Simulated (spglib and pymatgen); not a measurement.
Total pair distribution g(r) of the ideal crystal, all pairs weighted alike, broadened by a Gaussian of σ = 0.08 Å:

```csv
r (Å),g(r)
1.8,0.00
1.9,0.02
2.0,0.57
2.1,3.04
2.2,4.17
2.3,1.98
2.4,0.40
2.5,0.77
2.6,1.80
2.7,1.35
2.8,1.91
2.9,1.44
3.0,0.24
3.1,0.01
3.2,0.01
3.3,0.16
3.4,0.62
3.5,0.49
3.6,0.10
3.7,0.37
3.8,1.94
3.9,2.38
4.0,1.04
4.1,1.11
4.2,1.58
4.3,2.20
4.4,1.39
4.5,1.26
4.6,0.69
4.7,0.09
4.8,0.05
4.9,0.54
5.0,1.31
5.1,1.05
5.2,1.28
5.3,1.12
5.4,0.42
5.5,0.31
5.6,1.41
5.7,1.80
5.8,0.76
5.9,1.13
6.0,1.17
```

Which structure gives this pair distribution?
A. HfBe5, P6/mmm (No. 191), a = b = 4.5194 Å, c = 3.4397 Å, α = β = 90.00°, γ = 120.00°
B. BeSe, F-43m (No. 216), a = b = c = 5.1679 Å, α = β = γ = 90.00°
C. Hf2Si, I4/mcm (No. 140), a = b = 6.5507 Å, c = 5.1657 Å, α = β = γ = 90.00°
D. HfS2, P-3m1 (No. 164), a = b = 3.6397 Å, c = 6.0556 Å, α = β = 90.00°, γ = 120.00°

A, HfBe5, P6/mmm (No. 191), a = b = 4.5194 Å, c = 3.4397 Å, α = β = 90.00°, γ = 120.00°

Other candidates: BeSe, DFT-relaxed, Materials Project mp-1541; Hf2Si, DFT-relaxed, Materials Project mp-9938; HfS2, DFT-relaxed, Materials Project mp-985829.

Structure: Materials Project mp-2025, relaxed with DFT. Worked out with spglib and pymatgen to 0.01 Å.
